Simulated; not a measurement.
A thermal frame of SiC (zinc blende; 3C polytype), cell Si32C32, with the crystal as the starting point [in the run: it stayed crystalline]. Calculation: r2SCAN (plane waves, PAW).

```
Property                                          Result
-----------------  -------------------------------------
plane-wave cutoff                                 500 eV
k-points                                          Γ only
spin               not polarised; no spin-orbit coupling
```

A check of the k-sampling: on the last frame of the same run a denser mesh moved the r2SCAN forces by 0.028 eV/Å rms, the static pressure by -0.18 GPa and the free energy by -61 meV/atom.

```xyz
64
Lattice="8.7276 0.0000 0.0000 0.0000 8.7276 0.0000 0.0000 0.0000 8.7276" Properties=species:S:1:pos:R:3:forces:R:3 pbc="T T T"
C     1.1775    0.9788    3.3421  -1.274   0.614   0.662
C     1.1162    3.1478    1.1359  -0.164   1.058   0.606
C     3.2738    0.9908    1.1894   0.159  -0.207  -0.693
C     3.2971    3.1652    3.3937   1.112   0.747  -1.464
Si    0.0135   -0.0409    0.0617   0.082  -1.266  -0.493
Si    0.0502    2.1330    2.3017   0.067  -1.643  -1.202
Si    2.1618   -0.1267    2.2297   0.188   0.022   0.411
Si    2.2402    2.1063    0.1232  -0.684  -0.318  -1.771
C     1.1367    0.9900    7.6510  -0.444   1.208   1.516
C     1.1834    3.1946    5.5137  -0.401   0.358  -0.389
C     3.3249    0.9169    5.5280  -0.484   1.399   0.088
C     3.2913    3.1891    7.6826   0.661  -0.096   0.687
Si   -0.0392   -0.0625    4.4578   1.253  -0.693  -0.931
Si    0.0695    2.1247    6.5771  -0.308  -0.156   0.046
Si    2.1836   -0.0603    6.6244   0.854  -1.364  -0.083
Si    2.2903    2.1034    4.4672  -1.316  -0.965  -0.283
C     1.0957    5.4565    3.3051   0.573  -2.248   0.637
C     1.1185    7.5063    1.1522   0.353   1.081  -1.570
C     3.3182    5.3936    1.1615   0.189  -0.941  -0.210
C     3.2345    7.4971    3.3170   0.459   0.668   0.044
Si   -0.0020    4.2578    0.0071   1.909  -0.282  -0.416
Si    0.0580    6.4508    2.1783  -0.725   0.071   0.239
Si    2.2239    4.2364    2.2536  -0.228   1.107   0.010
Si    2.2969    6.4324    0.0235  -2.034  -0.087   0.987
C     1.1933    5.3592    7.6563  -0.465  -0.261   0.425
C     1.0855    7.5804    5.5924   0.549  -0.214  -1.522
C     3.3097    5.3619    5.4858   0.895   1.062  -0.099
C     3.3260    7.5077    7.7300  -0.019   1.449  -1.114
Si    0.0301    4.3002    4.3943   0.544  -0.333   0.386
Si    0.0930    6.4396    6.6207  -1.623   0.205  -0.194
Si    2.3117    4.3200    6.5555  -1.894  -1.548   1.075
Si    2.1978    6.4455    4.4689  -0.757   0.770  -0.769
C     5.3783    0.9018    3.2899   1.867   1.660   0.599
C     5.5025    3.1562    1.1765  -0.138   0.129  -1.117
C     7.6135    1.0542    1.0769   1.280  -0.188   1.620
C     7.6795    3.1153    3.3889  -0.391   1.180  -0.591
Si    4.3549   -0.0679    0.0705   0.772   0.030  -0.536
Si    4.4023    2.0517    2.2208  -0.440   0.783   0.834
Si    6.5667   -0.0618    2.2199  -0.043  -0.192  -0.838
Si    6.5909    2.1176   -0.0100  -0.601   0.271   0.534
C     5.4688    1.0356    7.6929  -0.313  -0.541  -0.074
C     5.4313    3.2033    5.5357   0.427  -0.233  -0.971
C     7.5936    1.0193    5.5235   1.395  -0.309   0.439
C     7.6679    3.2065    7.6214  -0.220   0.035   0.080
Si    4.2978   -0.1099    4.3568   1.241  -1.297   1.117
Si    4.3659    2.0658    6.6075   0.184   0.507  -0.062
Si    6.5367   -0.0635    6.6028  -0.074  -1.371  -0.105
Si    6.5753    2.0601    4.4679  -1.850   0.676  -1.004
C     5.4819    5.3138    3.2601   0.861   1.810  -0.407
C     5.5001    7.5930    1.0827  -0.327  -0.503   0.973
C     7.7264    5.2952    1.0976  -1.369   1.290   0.707
C     7.6715    7.5558    3.2334  -0.128   0.238   0.941
Si    4.4225    4.2914    0.0606  -0.572  -0.776   0.530
Si    4.3771    6.5508    2.1917   0.474  -1.782   0.410
Si    6.6186    4.2373    2.1996  -0.321  -0.194   0.669
Si    6.5543    6.4463    0.0303   0.928   0.228   0.168
C     5.4836    5.3504    7.7142  -0.155   0.317  -0.789
C     5.4787    7.5037    5.4596  -0.277   0.725   0.176
C     7.6689    5.3882    5.4373   0.000  -0.188   1.047
C     7.6492    7.5265    7.6715   0.203   0.380   0.395
Si    4.4406    4.3554    4.3834  -0.993  -2.039   0.337
Si    4.3910    6.4580    6.6054   0.568   0.167  -0.386
Si    6.5206    4.3112    6.5508   1.243  -0.282   0.201
Si    6.5885    6.4472    4.3297  -0.258   0.269   0.487
```

### Question
At which temperature was this frame sampled?
(A) 290 K
(B) 490 K
(C) 1420 K
(D) 840 K

### Answer
A, 290 K. The rms force component is 0.85 eV/Å.
